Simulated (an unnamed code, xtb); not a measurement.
One start relaxed at several levels (xtb for GFN2-xTB, else the unnamed code in def2-TZVP; the unnamed code runs unrestricted): C4B, start arrangement: trapezoid, atoms in the order C-C-B-C-C.

```xyz
5

C      0.6101    -1.2666     0.9299
C     -0.7471    -0.4424     0.7552
B      0.5261    -0.0954    -0.1451
C     -0.8311     0.7288    -0.3199
C      0.4421     1.0758    -1.2201
```
Charge 0, spin multiplicity 2.

Bonds are judged by distance (1.2 times the sum of covalent radii, 1.32 for bridging hydrogen, 1.5 where pieces are held stiffly; atoms across a flat four-ring of two O, N, S or halogen bridges, and doubly bridged s-block atoms, are not joined).

The multiplicity alone is fixed; the levels may sit in different spatial states.

```json
[
 {"level": "GFN2-xTB", "first stationary point": "minimum", "lowering from it (kcal/mol)": "0.0", "final structure": "network as at the start; planar, 7 bonds (1 B with 4 neighbours, 2 C with 2 neighbours, 2 C with 3 neighbours)", "point group": "C2v", "B–C bonds (Å)": "1.636 to 1.686", "C–C bonds (Å)": "1.287 to 1.398", "lowest mode (cm⁻¹)": "247", "rough cost (core-s, shared machine)": "-"},
 {"level": "PBE0-D3(BJ)", "first stationary point": "minimum", "lowering from it (kcal/mol)": "0.0", "final structure": "network as at the start; planar, 7 bonds (1 B with 4 neighbours, 2 C with 2 neighbours, 2 C with 3 neighbours)", "point group": "C2v", "B–C bonds (Å)": "1.564 to 1.596", "C–C bonds (Å)": "1.291 to 1.404", "lowest mode (cm⁻¹)": "347", "rough cost (core-s, shared machine)": "100"}
]
```

The multiplicity was held at 2; other spin states were not compared, and one may lie lower.
GFN2-xTB: Another start of this set ends 47.2 kcal/mol lower at this level (a linear chain B–C–C–C–C; C∞v).
GFN2-xTB: This xTB method has no spin polarisation; the multiplicity only sets the occupations.
PBE0-D3(BJ): Another start of this set ends 9.27 kcal/mol lower at this level (a linear chain B–C–C–C–C; C∞v).
PBE0-D3(BJ): At the end point <S²> = 0.77.
